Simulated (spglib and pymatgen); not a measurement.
Ga₂AsRh₅ in Pbam

Space group Pbam (No. 55); a = 5.4616 Å, b = 10.1962 Å, c = 4.0195 Å, α = β = γ = 90.00°

| atom | site | symmetry | x | y | z |
|---|---|---|---|---|---|
| Ga | 4h | ..m | 0.1126 | 0.1501 | 0.5000 |
| As | 2c | ..2/m | 0.0000 | 0.5000 | 0.0000 |
| Rh | 4h | ..m | 0.1674 | 0.3967 | 0.5000 |
| Rh | 4g | ..m | 0.3631 | 0.2238 | 0.0000 |
| Rh | 2a | ..2/m | 0.0000 | 0.0000 | 0.0000 |

Problem. Generate every atomic position in the conventional cell.

Solution. 16 atoms, in fractional coordinates:

```csv
atom,x,y,z
Ga,0.1126,0.1501,0.5000
Ga,0.3874,0.6501,0.5000
Ga,0.6126,0.3499,0.5000
Ga,0.8874,0.8499,0.5000
As,0.0000,0.5000,0.0000
As,0.5000,0.0000,0.0000
Rh,0.1674,0.3967,0.5000
Rh,0.3326,0.8967,0.5000
Rh,0.6674,0.1033,0.5000
Rh,0.8326,0.6033,0.5000
Rh,0.1369,0.7238,0.0000
Rh,0.3631,0.2238,0.0000
Rh,0.6369,0.7762,0.0000
Rh,0.8631,0.2762,0.0000
Rh,0.0000,0.0000,0.0000
Rh,0.5000,0.5000,0.0000
```

Coordinates from mp-18561 of the Materials Project (computed, not measured). (spglib and pymatgen; tolerance 0.01 Å.)
